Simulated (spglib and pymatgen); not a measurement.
**Gd₂S₃ structure problem**

```
Gd2S3
1.0
    7.39174     0.00000     0.00000
    0.00000     3.93796     0.00000
    0.00000     0.00000    15.29389
Gd S
8 12
Direct
  0.13907   0.25000   0.20500
  0.86093   0.75000   0.79500
  0.36093   0.75000   0.70500
  0.63907   0.25000   0.29500
  0.26649   0.25000   0.95731
  0.73351   0.75000   0.04269
  0.23351   0.75000   0.45731
  0.76649   0.25000   0.54269
  0.12387   0.75000   0.06772
  0.87613   0.25000   0.93228
  0.37613   0.25000   0.56772
  0.62387   0.75000   0.43228
  0.65221   0.25000   0.71858
  0.34779   0.75000   0.28142
  0.84779   0.75000   0.21858
  0.15221   0.25000   0.78142
  0.01003   0.25000   0.39225
  0.98997   0.75000   0.60775
  0.48997   0.75000   0.89225
  0.51003   0.25000   0.10775
```

**Question.** Give the reciprocal lattice vectors (with 2π) and the volume of the Brillouin zone.

**Answer.** rows in 1/Å:
```
0.8500  0.0000  0.0000
0.0000  1.5955  0.0000
0.0000  0.0000  0.4108
```

Zone volume 0.5572 Å⁻³.

**Question.** Reduce the Γ-centred 6×11×3 Monkhorst–Pack mesh by symmetry and time reversal: how many points are left?

**Answer.** 48 of 198.

Structure: Materials Project mp-669509, relaxed with DFT. (spglib and pymatgen; tolerance 0.01 Å.)
